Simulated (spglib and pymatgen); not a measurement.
Space group Pnma (No. 62); a = 6.1335 Å, b = 4.2440 Å, c = 7.3625 Å, α = β = γ = 90.00°

```
atom  site  symmetry       x       y       z
----  ----  --------  ------  ------  ------
Li      4c       .m.  0.4230  0.2500  0.3924
Nb      4c       .m.  0.0821  0.7500  0.3655
N       4c       .m.  0.0898  0.2500  0.8551
N       4c       .m.  0.0797  0.2500  0.3966
```

**Question.** Which lines does a powder of this crystal give with Ag Kα radiation (λ = 0.560885 Å)?

**Answer.** Simulated powder pattern, Ag Kα, λ = 0.560885 Å (kinematic, ideal powder, no thermal factors, no anomalous dispersion; the 30 strongest lines at most, above 1 %, up to 2θ = 30°):

```csv
2θ (°),d (Å),I/Imax (%),hkl
6.82,4.713,100,(101)
8.75,3.677,95,(011)
10.19,3.156,52,(102)
10.20,3.154,21,(111)
10.49,3.067,26,(200)
11.37,2.831,31,(201)
12.71,2.533,61,(112)
12.96,2.486,27,(210)
13.68,2.355,15,(211)
14.14,2.279,20,(103)
15.17,2.125,8.5,(013)
15.19,2.122,36,(020)
16.06,2.008,13,(113)
16.67,1.935,20,(121)
16.83,1.916,7.8,(203)
17.53,1.841,21,(004)
18.06,1.787,60,(302)+(311)
18.33,1.761,19,(122)
18.50,1.745,10,(220)
19.01,1.698,15,(221)
20.81,1.553,14,(123)
21.86,1.479,15,(214)
21.95,1.473,21,(313)
22.43,1.442,7.5,(410)
23.26,1.391,11,(015)
23.27,1.390,17,(024)
23.68,1.367,35,(322)
25.09,1.291,10,(132)
26.46,1.226,8.0,(421)+(033)
28.61,1.135,7.2,(414)
```

Structure: Materials Project mp-1029903, relaxed with DFT. By spglib and pymatgen, symprec 0.01 Å.
